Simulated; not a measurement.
## Al(111) with 4 layers of random Al-Ta, 2x2: scattering by chemical disorder

Aim: the residual resistivity of a random alloy, from Al(111) with 4 layers of random Al-Ta, 2x2 and longer regions.

Program: an electronic-structure code. Level of theory: plane-wave DFT, PBE, PAW files; ballistic transport by layer matching (Landauer), zero bias; PAW set soft_1. Results are calculated unless marked as measured.

This is a report of a sequence of runs, with most program output left out.

### 1. The starting structure

The cell holds 40 atoms: 32 Al and 8 Ta. Cell: a = 5.725 Å, b = 5.725 Å, c = 23.429 Å, α = 93.5°, β = 86.5°, γ = 120.0°. It derives from Al. Regions: lead, 24 atoms (24 Al); scattering region, 16 atoms (8 Ta and 8 Al). The structure is stacked along c, and the current runs across the ab planes.

### 2. With 4 alloy layers

In 4 layers a share of 0.5 of the sites is given to Ta at random. The layers about the cell's end stay perfect and serve as the lead. Disorder leaves little or no symmetry, which makes such runs dear. Energies from -0.05 to 0.05 eV in steps of 0.05 eV are too few for the program's thermal sum, so it prints no conductance; for a metal the transmission near the Fermi level serves, at a fraction of the cost.

File input.yaml:

```yaml
crystal:
  lattice:
    - [5.7246940741, 0.0, 0.0]
    - [-2.862347037, 4.957730497, 0.0]
    - [1.4311735185, -0.8262884162, 23.3709656917]
  atoms:
    - { symbol: Al, position: [0.9916666667, 0.0083333333, 0.05] }
    - { symbol: Al, position: [0.9916666667, 0.5083333333, 0.05] }
    - { symbol: Al, position: [0.4916666667, 0.0083333333, 0.05] }
    - { symbol: Al, position: [0.4916666667, 0.5083333333, 0.05] }
    - { symbol: Al, position: [0.1416666667, 0.3583333333, 0.15] }
    - { symbol: Al, position: [0.1416666667, 0.8583333333, 0.15] }
    - { symbol: Al, position: [0.6416666667, 0.3583333333, 0.15] }
    - { symbol: Al, position: [0.6416666667, 0.8583333333, 0.15] }
[... 28 atom lines left out ...]
    - { symbol: Al, position: [0.8416666667, 0.1583333333, 0.95] }
    - { symbol: Al, position: [0.8416666667, 0.6583333333, 0.95] }
    - { symbol: Al, position: [0.3416666667, 0.1583333333, 0.95] }
    - { symbol: Al, position: [0.3416666667, 0.6583333333, 0.95] }
kpoints:
  mp_grid: { grid: [5, 5, 1] }
hamiltonian:
  xc: pbe
  pseudopotentials: { kind: paw, paw: { folder: soft_1 } }
scf:
  occupations: { method: fermi_dirac, width: 0.1 }
output:
  transmission:
    leads: [[0, 4]]
    kmesh: [10, 10]
    e_range: [-0.05, 0.05]
    de: 0.05
  write_potential: true
  write_density: true
  volumetric_format: npy
```

Launch:

```
$ dft run input.yaml --threads 4 --pin off --max-ram 15360MiB --backend cpu --events-out ev --progress --plain --runs-dir out
```

Elapsed: 4.7 min, on 4 threads of Arm Neoverse V2, shared host; peak memory 2.3 GiB.

Numbers from this step:

* free energy: -96668.9171 eV
* energy at zero smearing: -96668.6088 eV
* Fermi energy: 10.43 eV
* cell area: 28.38 Å²
* transmission per spin nearest the Fermi level: 1.416
* open channels per spin nearest the Fermi level: 5.59
* step of the lead's potential: 32.4 meV

Per spin. Table of transmission, zone mean by energy, zero at the Fermi level:

```tsv
energy (eV)	transmission, zone mean
-0.0500	1.36
0.0000	1.42
0.0500	1.43
```

Per spin. The open channels, zone mean, lead by energy, zero at the Fermi level:

```tsv
energy (eV)	open channels, zone mean, lead
-0.0500	5.29
0.0000	5.59
0.0500	5.55
```

Transmission over k1 and k2. At 0.0000 eV from the Fermi level.

Values, 10 rows by 10 columns:
```
1.51 1.15 1.17 1.55 1.49 1.24 1.12 0.95 1.63 0.99
1.46 1.10 1.13 1.31 1.28 1.16 1.10 0.99 1.04 1.13
1.80 1.56 1.61 1.45 1.30 1.38 1.43 1.44 1.92 1.47
1.68 1.61 1.70 1.38 1.53 1.50 1.43 1.62 1.05 1.85
1.97 1.75 1.36 1.77 1.65 1.44 1.65 1.77 1.36 1.75
1.68 1.85 1.05 1.62 1.43 1.50 1.53 1.38 1.70 1.61
1.80 1.47 1.92 1.44 1.43 1.38 1.30 1.45 1.61 1.56
1.46 1.13 1.04 0.99 1.10 1.16 1.28 1.31 1.13 1.10
1.51 0.99 1.63 0.95 1.12 1.24 1.49 1.55 1.17 1.15
0.87 1.38 1.20 1.64 2.07 1.31 2.07 1.64 1.20 1.38
```
Columns: k1 (b1) from -0.5 to 0.4; rows upwards: k2 (b2) from -0.5 to 0.4.

Open channels over k1 and k2. At 0.0000 eV from the Fermi level.

Ten even steps from '0' (3.00) to '9' (8.00):
```
4669664020
2648846222
2988888920
4688668864
2648686846
4468866886
2029888889
2222648846
4020466966
2422424224
```
Columns: k1 (b1) from -0.5 to 0.4; rows upwards: k2 (b2) from -0.5 to 0.4.

Over the solved energies the transmission per spin lies between 1.36 and 1.43, out of 5.48 channels of the lead on average (up to 5.59). The log calls the step of a lead's potential too much.

### 3. With 8 alloy layers

In 8 layers a share of 0.5 of the sites is given to Ta at random. A fresh draw is used; the growth of the resistance with length is what counts.

System of this step: Al(111) with 8 layers of random Al-Ta, 2x2. The cell holds 56 atoms: 40 Al and 16 Ta. Cell: a = 5.725 Å, b = 5.725 Å, c = 32.761 Å, α = 87.5°, β = 92.5°, γ = 120.0°. It derives from Al. Regions: lead, 24 atoms (24 Al); scattering region, 32 atoms (16 Al and 16 Ta). The structure is stacked along c, and the current runs across the ab planes.

File input.yaml:

```yaml
crystal:
  lattice:
    - [5.7246940741, 0.0, 0.0]
    - [-2.862347037, 4.957730497, 0.0]
    - [-1.4311735185, 0.8262884162, 32.7193519684]
  atoms:
    - { symbol: Al, position: [0.005952381, 0.994047619, 0.0357142857] }
    - { symbol: Al, position: [0.005952381, 0.494047619, 0.0357142857] }
    - { symbol: Al, position: [0.505952381, 0.994047619, 0.0357142857] }
    - { symbol: Al, position: [0.505952381, 0.494047619, 0.0357142857] }
    - { symbol: Al, position: [0.1845238095, 0.3154761905, 0.1071428571] }
    - { symbol: Al, position: [0.1845238095, 0.8154761905, 0.1071428571] }
    - { symbol: Al, position: [0.6845238095, 0.3154761905, 0.1071428571] }
    - { symbol: Al, position: [0.6845238095, 0.8154761905, 0.1071428571] }
[... 44 atom lines left out ...]
    - { symbol: Al, position: [0.3273809524, 0.1726190476, 0.9642857143] }
    - { symbol: Al, position: [0.3273809524, 0.6726190476, 0.9642857143] }
    - { symbol: Al, position: [0.8273809524, 0.1726190476, 0.9642857143] }
    - { symbol: Al, position: [0.8273809524, 0.6726190476, 0.9642857143] }
kpoints:
  mp_grid: { grid: [5, 5, 1] }
hamiltonian:
  xc: pbe
  pseudopotentials: { kind: paw, paw: { folder: soft_1 } }
scf:
  occupations: { method: fermi_dirac, width: 0.1 }
output:
  transmission:
    leads: [[0, 4]]
    kmesh: [10, 10]
    e_range: [-0.05, 0.05]
    de: 0.05
  write_potential: true
  write_density: true
  volumetric_format: npy
```

The job ended after 8.5 min (4 threads; peak memory 4.6 GiB; 28 min of CPU time).

This step gave:

```
free energy                                   : -180435.5202 eV
energy at zero smearing                       : -180435.0349 eV
Fermi energy                                  : 11.50 eV
transmission per spin nearest the Fermi level : 0.8732
step of the lead's potential                  : 36.8 meV
```

Per spin. The transmission, zone mean by energy, zero at the Fermi level:

```tsv
energy (eV)	transmission, zone mean
-0.0500	0.899
0.0000	0.873
0.0500	0.841
```

Over the solved energies the transmission per spin lies between 0.841 and 0.899, out of 5.49 channels of the lead on average (up to 5.59). The log calls the step of a lead's potential too much.

### 4. With 12 alloy layers

In 12 layers a share of 0.5 of the sites is given to Ta at random. A fresh draw is used; the growth of the resistance with length is what counts.

System of this step: Al(111) with 12 layers of random Al-Ta, 2x2. The cell holds 72 atoms: 48 Al and 24 Ta. Cell: a = 5.725 Å, b = 5.725 Å, c = 42.068 Å, α = 90.0°, β = 90.0°, γ = 120.0°. It derives from Al. Regions: lead, 24 atoms (24 Al); scattering region, 48 atoms (24 Ta and 24 Al). The structure is stacked along c, and the current runs across the ab planes.

File input.yaml:

```yaml
crystal:
  lattice:
    - [5.7246940741, 0.0, 0.0]
    - [-2.862347037, 4.957730497, 0.0]
    - [0.0, 0.0, 42.0677382451]
  atoms:
    - { symbol: Al, position: [0.0, 0.0, 0.0277777778] }
    - { symbol: Al, position: [0.0, 0.5, 0.0277777778] }
    - { symbol: Al, position: [0.5, 0.0, 0.0277777778] }
    - { symbol: Al, position: [0.5, 0.5, 0.0277777778] }
    - { symbol: Al, position: [0.1666666667, 0.3333333333, 0.0833333333] }
    - { symbol: Al, position: [0.1666666667, 0.8333333333, 0.0833333333] }
    - { symbol: Al, position: [0.6666666667, 0.3333333333, 0.0833333333] }
    - { symbol: Al, position: [0.6666666667, 0.8333333333, 0.0833333333] }
[... 60 atom lines left out ...]
    - { symbol: Al, position: [0.3333333333, 0.1666666667, 0.9722222222] }
    - { symbol: Al, position: [0.3333333333, 0.6666666667, 0.9722222222] }
    - { symbol: Al, position: [0.8333333333, 0.1666666667, 0.9722222222] }
    - { symbol: Al, position: [0.8333333333, 0.6666666667, 0.9722222222] }
kpoints:
  mp_grid: { grid: [5, 5, 1] }
hamiltonian:
  xc: pbe
  pseudopotentials: { kind: paw, paw: { folder: soft_1 } }
scf:
  occupations: { method: fermi_dirac, width: 0.1 }
output:
  transmission:
    leads: [[0, 4]]
    kmesh: [10, 10]
    e_range: [-0.05, 0.05]
    de: 0.05
  write_potential: true
  write_density: true
  volumetric_format: npy
```

The job ended after 11 min (4 threads; peak memory 7.6 GiB).

Numbers from this step:

```
free energy                                   : -264202.4177 eV
energy at zero smearing                       : -264201.7607 eV
Fermi energy                                  : 12.11 eV
transmission per spin nearest the Fermi level : 0.7870
step of the lead's potential                  : 33 meV
```

Per spin. Table of transmission, zone mean by energy, zero at the Fermi level:

```tsv
energy (eV)	transmission, zone mean
-0.0500	0.785
0.0000	0.787
0.0500	0.696
```

Over the solved energies the transmission per spin lies between 0.696 and 0.787, out of 5.49 channels of the lead on average (up to 5.59). The log calls the step of a lead's potential too much.

### 5. Resistance against length

This step: plane-wave DFT, PBE, PAW files; ballistic transport by layer matching (Landauer), zero bias; residual resistivity from the slope of the area resistance, atoms on the host's lattice; PAW set soft_1.

This step gave:

```
resistivity           : 119.5 µΩ cm
intercept             : 0.9851 fΩ m²
scatter about the fit : 0.2258 fΩ m²
```

Resistance, by row:

```tsv
run	length (Å)	T	channels N	RA (fΩ m²)
n4	9.348	1.403	5.477	1.943
n8	18.7	0.8708	5.49	3.539
n12	28.05	0.7561	5.49	4.178
```

Area resistance against length of the alloy:

```tsv
length of the alloy (Å)	area resistance (fΩ m²)
9.35	1.94
18.70	3.54
28.05	4.18
```

The area resistance goes from 1.9 to 4.2 fΩ m² between 9.3 and 28.0 Å, a slope of 120 µΩ cm.

By hand from the end points: (4.178 − 1.943) fΩ m² / (28.05 − 9.35) Å = 120 µΩ cm, since 1 fΩ m² per Å is 1000 µΩ cm.

### 6. What came out

| Item | Value |
| --- | --- |
| resistivity from the slope | 120 µΩ cm |
| area resistance over 9.35 Å | 1.94 fΩ m² |
| area resistance over 18.7 Å | 3.54 fΩ m² |
| area resistance over 28.0 Å | 4.18 fΩ m² |

**Reading.** The slope gives 120 µΩ cm. The points scatter by 0.23 fΩ m² about the line, with one random draw a length in a 2x2 cell, so the slope is a rough value. Read with a model of isotropic scattering on a spherical Fermi surface and the lead's 1.5×10¹⁵ S/m², this slope means a mean free path near 4.2 Å (a rough figure, since the alloy's own channel count differs); over these lengths the model's slope is within 3 % of its bulk resistivity, though a free path of a few ångströms strains the picture. The atoms sit on the host's lattice, so scattering by size misfit is left out. With 50 % of Ta, whose own structure is another, this is a hypothetical phase. Spin-orbit coupling is left out, which matters for Ta. A lead's potential steps by up to 37 meV from period to period, which the log calls too much, so longer leads could move the result.

[Logs are printed without paths, hosts, clocks, repeated set-up lines and the standing remarks that a program may print on its own settings, such as how far it seeks lower states.]

[Hosts, paths, dates, database ids (printed as entryN), source tags and the programs' standing remarks are cut or masked in the printed files.]
